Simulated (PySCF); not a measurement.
Gas-phase reaction: C4H8 (isobutene) + H2 ⇌ C4H10 (isobutane)

Energies from PySCF (xtb for GFN2), thermal terms from the rigid-rotor harmonic-oscillator model, ideal gas at 1 bar. 'Table' is the NASA 1993 thermochemical table (part measured, part estimated). † marks an energy on the PBE0/def2-TZVP geometry and frequencies; other levels use their own. MP2 freezes the core. All species are closed-shell singlets. MP2 isn't extrapolated to the basis-set limit.

Levels: a) PBE/def2-SVP; b) PBE0/def2-SVP†; c) M06-2X/def2-TZVP†; d) GFN2-xTB; e) MP2/def2-SVP†.

Task: Order the levels by the distance of their ΔH°(298 K) from the table for this reaction, closest first.

Result: c (-0 kJ), a (-8 kJ), e (-17 kJ), b (-23 kJ), d (-36 kJ)

The table gives -118 kJ. The order holds for this reaction alone, and for the 1993 entries, some of which have been revised since.
